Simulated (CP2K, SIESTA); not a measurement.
A SIESTA input for a self-consistent single point of Ba2Hg (P1, 3 atoms in the cell) (DFT, GGA PBEsol, numerical atomic orbitals TZP, PseudoDojo PBEsol standard norm-conserving potentials (rewritten from UPF to PSML)):

```
# files in the folder: Ba.psml Hg.psml (PseudoDojo PBEsol standard)
SystemName  Ba2Hg
SystemLabel siesta

NumberOfAtoms                3
NumberOfSpecies              2
%block ChemicalSpeciesLabel
  1 56 Ba
  2 80 Hg
%endblock ChemicalSpeciesLabel
LatticeConstant              1.0 Bohr
%block LatticeVectors
    -3.995051103    3.995051103   14.513947014
     3.995051103   -3.995051103   14.513947014
     3.995051103    3.995051103  -14.513947014
%endblock LatticeVectors
AtomicCoordinatesFormat      Ang
%block AtomicCoordinatesAndAtomicSpecies
     0.011471052   -0.014561852    5.678033798  1
     0.012318802   -0.013303968    9.684563582  1
    -0.023791969    0.027867934   -0.001705060  2
%endblock AtomicCoordinatesAndAtomicSpecies

XC.functional                GGA
XC.authors                   PBEsol
PAO.BasisSize                TZP
PAO.EnergyShift              0.01 Ry
MeshCutoff                   400 Ry
%block kgrid.MonkhorstPack
    4   0   0  0.0
    0   4   0  0.0
    0   0   6  0.0
%endblock kgrid.MonkhorstPack
OccupationFunction           FD
ElectronicTemperature        100.0 meV

MaxSCFIterations             150
SCF.Mixer.Method             Broyden
SCF.Mixer.Weight             0.1
SCF.Mixer.History            8
SCF.DM.Tolerance             1.0E-04
Diag.ParallelOverK           true
WriteForces                  true
```

Problem. Translate this input to CP2K.

Solution. This is the input that was run; spellings and numerical settings could be chosen otherwise.

```
&GLOBAL
  PROJECT scf
  RUN_TYPE ENERGY_FORCE
  PRINT_LEVEL LOW
&END GLOBAL
&FORCE_EVAL
  METHOD Quickstep
  STRESS_TENSOR ANALYTICAL
  &DFT
    BASIS_SET_FILE_NAME BASIS_MOLOPT
    POTENTIAL_FILE_NAME GTH_POTENTIALS
    &QS
      METHOD GPW
      EPS_DEFAULT 1E-10
    &END QS
    &MGRID
      CUTOFF 500
      REL_CUTOFF 50
      NGRIDS 5
    &END MGRID
    &SCF
      SCF_GUESS ATOMIC
      EPS_SCF 1E-7
      MAX_SCF 100
      ADDED_MOS 6
      &DIAGONALIZATION
        ALGORITHM STANDARD
      &END DIAGONALIZATION
      &MIXING
        METHOD BROYDEN_MIXING
        ALPHA 0.2
        NBUFFER 10
        BETA 1
      &END MIXING
      &SMEAR ON
        METHOD FERMI_DIRAC
        ELECTRONIC_TEMPERATURE [K] 1160.45
      &END SMEAR
    &END SCF
    &KPOINTS
      SCHEME MONKHORST-PACK 4 4 6
      GAMMA_CENTERED T
    &END KPOINTS
    &XC
      &XC_FUNCTIONAL
        &PBE
          PARAMETRIZATION PBESOL
        &END PBE
      &END XC_FUNCTIONAL
    &END XC
    &PRINT
      &MO
        EIGENVALUES T
        OCCUPATION_NUMBERS T
        NDIGITS 8
        FILENAME mo
        &EACH
          QS_SCF 0
        &END EACH
        ADD_LAST NUMERIC
      &END MO
      &MULLIKEN OFF
      &END MULLIKEN
    &END PRINT
  &END DFT
  &SUBSYS
    &CELL
      A 8.24184800 0.00000000 0.00000000
      B 6.07273500 5.57224900 0.00000000
      C -7.15729200 -2.78612400 2.98977500
      PERIODIC XYZ
    &END CELL
    &COORD
      Ba       5.28459348     2.07689143    -0.00218553
      Ba       9.01832126     3.53001138    -0.00069662
      Hg       0.01166219    -0.03465939     0.00288214
    &END COORD
    &KIND Ba
      BASIS_SET DZVP-MOLOPT-SR-GTH-q10
      POTENTIAL GTH-PBE-q10
    &END KIND
    &KIND Hg
      BASIS_SET DZVP-MOLOPT-SR-GTH-q12
      POTENTIAL GTH-PBE-q12
    &END KIND
  &END SUBSYS
  &PRINT
    &FORCES ON
    &END FORCES
    &STRESS_TENSOR ON
    &END STRESS_TENSOR
  &END PRINT
&END FORCE_EVAL
```

Basis, cutoffs, solver keys and any potentials are the target program's own. This input uses DFT PBEsol, GPW, DZVP-MOLOPT-SR-GTH basis, GTH-PBE potentials (GTH_POTENTIALS).

The starting cell comes from a database of computed structures (which also holds hypothetical and non-ambient phases and stackings), without a prior relaxation at this level. Its atoms were displaced at random from the sites of space group no. 139.
